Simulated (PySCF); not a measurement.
PySCF input:

```python
from pyscf import gto, scf, dft

mol = gto.M(
    atom='''
    Br    1.98492860   -0.83374852    0.81234261
    Ge    0.00000000   -0.00000000   -0.00000000
    Br   -1.09755143   -1.64390063   -1.17811301
    Br   -1.31595339    0.69428210    1.75533978
    Br    0.42857621    1.78336705   -1.38956938
    ''',
    basis='def2-tzvpd',
    charge=0,
    spin=0,
    verbose=4,
)

mf = dft.RKS(mol, xc='m062x').density_fit(auxbasis='def2-universal-jkfit')
mf.grids.level = 4
mf.conv_tol = 1e-9
mf.max_cycle = 100
mf.max_memory = 1500
mf.kernel()
if not mf.converged:
    mf = mf.newton()
    mf.kernel(mf.make_rdm1())
mf.analyze()
```

**Question.** Which total energy does the run end on?

**Answer.** -12373.97692 Eh (M06-2X/def2-TZVPD).
